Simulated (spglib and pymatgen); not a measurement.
Simulated powder pattern, Fe Kα, λ = 1.93735 Å (kinematic, ideal powder, no thermal factors, no anomalous dispersion; the 14 strongest lines at most, above 1 %, up to 2θ = 90°):

```json
[
 {"2θ (°)": "30.44", "I/Imax (%)": "17"},
 {"2θ (°)": "39.62", "I/Imax (%)": "100"},
 {"2θ (°)": "43.59", "I/Imax (%)": "73"},
 {"2θ (°)": "50.77", "I/Imax (%)": "3.0"},
 {"2θ (°)": "54.09", "I/Imax (%)": "10"},
 {"2θ (°)": "57.28", "I/Imax (%)": "8.6"},
 {"2θ (°)": "60.35", "I/Imax (%)": "17"},
 {"2θ (°)": "66.25", "I/Imax (%)": "4.9"},
 {"2θ (°)": "69.10", "I/Imax (%)": "41"},
 {"2θ (°)": "74.64", "I/Imax (%)": "9.7"},
 {"2θ (°)": "77.35", "I/Imax (%)": "11"},
 {"2θ (°)": "80.04", "I/Imax (%)": "3.8"},
 {"2θ (°)": "82.70", "I/Imax (%)": "10"},
 {"2θ (°)": "87.98", "I/Imax (%)": "17"}
]
```

Task: Pick the candidate that matches the pattern.
(A) LaCoSi3, I4mm (No. 107), a = b = 4.1645 Å, c = 9.6407 Å, α = β = γ = 90.00°
(B) EuSi3Rh, I4mm (No. 107), a = b = 4.2108 Å, c = 9.8850 Å, α = β = γ = 90.00°
(C) NdSi3Rh, I4mm (No. 107), a = b = 4.2279 Å, c = 9.8094 Å, α = β = γ = 90.00°
(D) LaSiRh, P2₁3 (No. 198), a = b = c = 6.3913 Å, α = β = γ = 90.00°

Result: D, LaSiRh, P2₁3 (No. 198), a = b = c = 6.3913 Å, α = β = γ = 90.00°

Other candidates: NdSi3Rh, DFT-relaxed, Materials Project mp-1070321; LaCoSi3, DFT-relaxed, Materials Project mp-1068559; EuSi3Rh, DFT-relaxed, Materials Project mp-1068807.

Structure: Materials Project mp-1103155, relaxed with DFT. Analysis: spglib and pymatgen, 0.01 Å.
